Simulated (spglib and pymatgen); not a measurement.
**HoGa$_{2}$Co$_{3}$ in P6/mmm**

Space group P6/mmm (No. 191); a = 8.732 Å, b = 8.732 Å, c = 3.993 Å, α = 90.00°, β = 90.00°, γ = 120.00°

```json
[
 {"atom": "Ho", "site": "1a", "symmetry": "6/mmm", "x": "0.0000", "y": "0.0000", "z": "0.0000"},
 {"atom": "Ho", "site": "2d", "symmetry": "-6m2", "x": "0.3333", "y": "0.6667", "z": "0.5000"},
 {"atom": "Ga", "site": "6k", "symmetry": "m2m", "x": "0.3086", "y": "0.3086", "z": "0.5000"},
 {"atom": "Co", "site": "3f", "symmetry": "mmm", "x": "0.0000", "y": "0.5000", "z": "0.0000"},
 {"atom": "Co", "site": "6l", "symmetry": "mm2", "x": "0.1854", "y": "0.3708", "z": "0.0000"}
]
```

**Question.** Generate every atomic position in the conventional cell.

**Answer.** 18 atoms, in fractional coordinates:

```tsv
atom	x	y	z
Ho	0.0000	0.0000	0.0000
Ho	0.3333	0.6667	0.5000
Ho	0.6667	0.3333	0.5000
Ga	0.0000	0.3086	0.5000
Ga	0.0000	0.6914	0.5000
Ga	0.3086	0.0000	0.5000
Ga	0.3086	0.3086	0.5000
Ga	0.6914	0.0000	0.5000
Ga	0.6914	0.6914	0.5000
Co	0.0000	0.5000	0.0000
Co	0.5000	0.0000	0.0000
Co	0.5000	0.5000	0.0000
Co	0.1854	0.3708	0.0000
Co	0.1854	0.8146	0.0000
Co	0.3708	0.1854	0.0000
Co	0.6292	0.8146	0.0000
Co	0.8146	0.1854	0.0000
Co	0.8146	0.6292	0.0000
```

The structure is the DFT-relaxed one (GGA, GGA+U or r2SCAN) of Materials Project entry mp-1105905. Analysis: spglib and pymatgen, 0.01 Å.
